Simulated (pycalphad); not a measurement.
# Effect of W content in Ti-W

CALPHAD calculation (pycalphad, COST 507 light-alloy database (1999)), 1 atm. The data set is of 1999 and partly superseded. Phase fractions are per mole of atoms. Kinetics are ignored, which matters at the lower temperatures.

Task: One of these alloys has its liquidus at 2081 K, its solidus at 1988 K, and holds HCP_A3 0.96, BCC_A2 0.04 at 500 K. Which?
(A) Ti-6.79W (at.%)
(B) Ti-20.38W (at.%)
(C) Ti-10.19W (at.%)
(D) Ti-13.59W (at.%)
(E) Ti-3.4W (at.%)

Result: E, Ti-3.4W (at.%). The others: Ti-6.79W (at.%), liquidus 2212, solidus 2031; Ti-10.19W (at.%), liquidus 2347, solidus 2069; Ti-13.59W (at.%), liquidus 2474, solidus 2103; Ti-20.38W (at.%), liquidus 2673, solidus 2163

BCC_A2 is bcc; HCP_A3 is hcp.
